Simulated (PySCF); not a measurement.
Precursor series Sc Br-H. All species are isolated molecules in the gas phase.

The charge on the central atom (meta-Löwdin) from two functionals at the same geometries (BP86-D3(BJ)/def2-SVP), both in PySCF: PBE-D3(BJ)/def2-TZVP and B3LYP-D3(BJ)/def2-TZVP. B3LYP has the VWN-RPA correlation part, as in Gaussian. 

```
species                                 PBE-D3(BJ)/def2-TZVP (e)  B3LYP-D3(BJ)/def2-TZVP (e)
--------------------------------------  ------------------------  --------------------------
0 of 3 Br replaced by H ([Sc(Br)3])                         1.12                        1.23
1 of 3 Br replaced by H ([Sc(Br)2(H)])                      1.09                        1.19
3 of 3 Br replaced by H ([Sc(H)3])                          1.01                        1.11
```

Over these rows, drawn at random from the members with no instability flagged (it was tested for open shells, ions and some series alone), PBE minus B3LYP-D3(BJ): mean -0.10 e, from -0.11 e to -0.10 e.
